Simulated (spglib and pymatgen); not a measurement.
## Lu(SiNi)2: one structure

A powder of Lu(SiNi)2 is tetragonal.

Simulated powder pattern, Cu Kα1, λ = 1.54056 Å (kinematic, ideal powder, no thermal factors, no anomalous dispersion; the 18 strongest lines at most, above 1 %, up to 2θ = 90°):

```
2θ (°)  I/Imax (%)
------  ----------
24.75           56
32.55          8.4
36.74           54
37.86          100
38.14           16
46.70           38
53.56           15
53.99           18
60.84           25
61.81           16
68.18           12
68.74           17
73.75          3.0
74.12           14
80.04          5.9
80.72           21
80.90          7.0
81.60          3.6
```

**Question.** Assign Miller indices and find the cell.

**Answer.** Centring I, a = b = 3.887 Å, c = 9.430 Å, α = β = γ = 90.00°. Lines: 24.75° (101), 32.55° (110), 36.74° (103), 37.86° (112), 38.14° (004), 46.70° (200), 53.56° (211), 53.99° (105), 60.84° (213), 61.81° (204), 68.18° (220), 68.74° (116), 73.75° (301), 74.12° (215), 80.04° (303), 80.72° (312), 80.90° (224), 81.60° (008). The structure behind the pattern has space group I4/mmm (No. 139); the lines alone need not fix it.

Coordinates from mp-12100 of the Materials Project (computed, not measured). Analysis: spglib and pymatgen, 0.01 Å.
